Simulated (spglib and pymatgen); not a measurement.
Space group Pnma (No. 62); a = 5.414 Å, b = 7.353 Å, c = 5.121 Å, α = 90.00°, β = 90.00°, γ = 90.00°

```csv
atom,site,symmetry,x,y,z
Dy,4c,.m.,0.0704,0.2500,0.9814
Co,4b,-1,0.0000,0.0000,0.5000
O,4c,.m.,0.4742,0.2500,0.0975
O,8d,1,0.1993,0.5490,0.1934
```

Question: Which reflections appear in the electron diffraction pattern down [010]?

Answer: one of each Friedel pair, out to 0.68 1/Å (kinematic intensities, thin crystal, no double diffraction; above 0.5 % of the strongest):

```json
[
 {"hkl": "101", "g (1/Å)": "0.269", "d (Å)": "3.720", "I (%)": "6.3"},
 {"hkl": "1 0 -1", "g (1/Å)": "0.269", "d (Å)": "3.720", "I (%)": "6.3"},
 {"hkl": "200", "g (1/Å)": "0.369", "d (Å)": "2.707", "I (%)": "73"},
 {"hkl": "002", "g (1/Å)": "0.391", "d (Å)": "2.560", "I (%)": "100"},
 {"hkl": "201", "g (1/Å)": "0.418", "d (Å)": "2.393", "I (%)": "0.7"},
 {"hkl": "2 0 -1", "g (1/Å)": "0.418", "d (Å)": "2.393", "I (%)": "0.7"},
 {"hkl": "102", "g (1/Å)": "0.432", "d (Å)": "2.315", "I (%)": "2.3"},
 {"hkl": "1 0 -2", "g (1/Å)": "0.432", "d (Å)": "2.315", "I (%)": "2.3"},
 {"hkl": "202", "g (1/Å)": "0.538", "d (Å)": "1.860", "I (%)": "84"},
 {"hkl": "2 0 -2", "g (1/Å)": "0.538", "d (Å)": "1.860", "I (%)": "84"},
 {"hkl": "301", "g (1/Å)": "0.587", "d (Å)": "1.702", "I (%)": "11"},
 {"hkl": "3 0 -1", "g (1/Å)": "0.587", "d (Å)": "1.702", "I (%)": "11"},
 {"hkl": "103", "g (1/Å)": "0.614", "d (Å)": "1.628", "I (%)": "2.1"},
 {"hkl": "1 0 -3", "g (1/Å)": "0.614", "d (Å)": "1.628", "I (%)": "2.1"},
 {"hkl": "302", "g (1/Å)": "0.678", "d (Å)": "1.475", "I (%)": "2.2"},
 {"hkl": "3 0 -2", "g (1/Å)": "0.678", "d (Å)": "1.475", "I (%)": "2.2"}
]
```

The structure is the DFT-relaxed one (GGA, GGA+U or r2SCAN) of Materials Project entry mp-22137. (spglib and pymatgen; tolerance 0.01 Å.)
